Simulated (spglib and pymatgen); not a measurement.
# Ta in P4₂/mnm

Space group P4₂/mnm (No. 136); a = b = 10.2244 Å, c = 5.3030 Å, α = β = γ = 90.00°

```json
[
 {"atom": "Ta", "site": "8i", "symmetry": "m..", "x": "0.1282", "y": "0.5345", "z": "0.0000"},
 {"atom": "Ta", "site": "8i", "symmetry": "m..", "x": "0.0676", "y": "0.2607", "z": "0.0000"},
 {"atom": "Ta", "site": "8j", "symmetry": "..m", "x": "0.3188", "y": "0.3188", "z": "0.2493"},
 {"atom": "Ta", "site": "4g", "symmetry": "m.2m", "x": "0.1050", "y": "0.1050", "z": "0.5000"},
 {"atom": "Ta", "site": "2a", "symmetry": "m.mm", "x": "0.0000", "y": "0.0000", "z": "0.0000"}
]
```

Expand the sites to the full conventional cell.

30 atoms, in fractional coordinates:

| atom | x | y | z |
|---|---|---|---|
| Ta | 0.0345 | 0.3718 | 0.5000 |
| Ta | 0.1282 | 0.5345 | 0.0000 |
| Ta | 0.3718 | 0.0345 | 0.5000 |
| Ta | 0.4655 | 0.8718 | 0.0000 |
| Ta | 0.5345 | 0.1282 | 0.0000 |
| Ta | 0.6282 | 0.9655 | 0.5000 |
| Ta | 0.8718 | 0.4655 | 0.0000 |
| Ta | 0.9655 | 0.6282 | 0.5000 |
| Ta | 0.0676 | 0.2607 | 0.0000 |
| Ta | 0.2393 | 0.5676 | 0.5000 |
| Ta | 0.2607 | 0.0676 | 0.0000 |
| Ta | 0.4324 | 0.7607 | 0.5000 |
| Ta | 0.5676 | 0.2393 | 0.5000 |
| Ta | 0.7393 | 0.9324 | 0.0000 |
| Ta | 0.7607 | 0.4324 | 0.5000 |
| Ta | 0.9324 | 0.7393 | 0.0000 |
| Ta | 0.1812 | 0.8188 | 0.2507 |
| Ta | 0.1812 | 0.8188 | 0.7493 |
| Ta | 0.3188 | 0.3188 | 0.2493 |
| Ta | 0.3188 | 0.3188 | 0.7507 |
| Ta | 0.6812 | 0.6812 | 0.2493 |
| Ta | 0.6812 | 0.6812 | 0.7507 |
| Ta | 0.8188 | 0.1812 | 0.2507 |
| Ta | 0.8188 | 0.1812 | 0.7493 |
| Ta | 0.1050 | 0.1050 | 0.5000 |
| Ta | 0.3950 | 0.6050 | 0.0000 |
| Ta | 0.6050 | 0.3950 | 0.0000 |
| Ta | 0.8950 | 0.8950 | 0.5000 |
| Ta | 0.0000 | 0.0000 | 0.0000 |
| Ta | 0.5000 | 0.5000 | 0.5000 |

The structure is the DFT-relaxed one (GGA, GGA+U or r2SCAN) of Materials Project entry mp-569794. Analysis: spglib and pymatgen, 0.01 Å.
